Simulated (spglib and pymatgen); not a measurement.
```cif
data_Cl24Cs8Na4Y4
_chemical_formula_sum 'Cs8 Na4 Y4 Cl24'
_space_group_name_H-M_alt 'Fm-3m'
_space_group_IT_number 225
_space_group_name_Hall '-F 4 2 3'
_cell_length_a 10.91363
_cell_length_b 10.91363
_cell_length_c 10.91363
_cell_angle_alpha 90.000
_cell_angle_beta 90.000
_cell_angle_gamma 90.000
loop_
_atom_site_label
_atom_site_type_symbol
_atom_site_symmetry_multiplicity
_atom_site_Wyckoff_symbol
_atom_site_fract_x
_atom_site_fract_y
_atom_site_fract_z
_atom_site_occupancy
Cs1 Cs 8 c 0.25000 0.25000 0.25000 1
Na1 Na 4 b 0.50000 0.50000 0.50000 1
Y1 Y 4 a 0.00000 0.00000 0.00000 1
Cl1 Cl 24 e 0.00000 0.00000 0.24250 1
```

Task: Compute the powder pattern for Cu Kα radiation (λ = 1.54184 Å).

Result: Simulated powder pattern, Cu Kα, λ = 1.54184 Å (kinematic, ideal powder, no thermal factors, no anomalous dispersion; the 30 strongest lines at most, above 1 %, up to 2θ = 90°):

```
2θ (°)  I/Imax (%)          hkl
------  ----------  -----------
14.06           14        (111)
16.24          5.3        (200)
23.05          100        (220)
27.10          5.7        (311)
28.33           59        (222)
32.83           78        (400)
35.87          1.7        (331)
36.83          3.7        (420)
40.49           47        (422)
43.07          3.5  (511)+(333)
47.11           53        (440)
49.40          3.2        (531)
50.15          2.1  (442)+(600)
53.07           22        (620)
55.88           22        (622)
58.60           18        (444)
60.59          1.9  (551)+(711)
63.82           25        (642)
65.72          1.3  (553)+(731)
68.82          8.1        (800)
71.25          1.4  (820)+(644)
73.65           12  (822)+(660)
75.43          1.0  (751)+(555)
76.02          8.8        (662)
78.37           22        (840)
80.11          1.1  (911)+(753)
80.69          1.1        (842)
83.00          6.1        (664)
87.59           17        (844)
```

Coordinates from mp-23120 of the Materials Project (computed, not measured). Analysis: spglib and pymatgen, 0.01 Å.
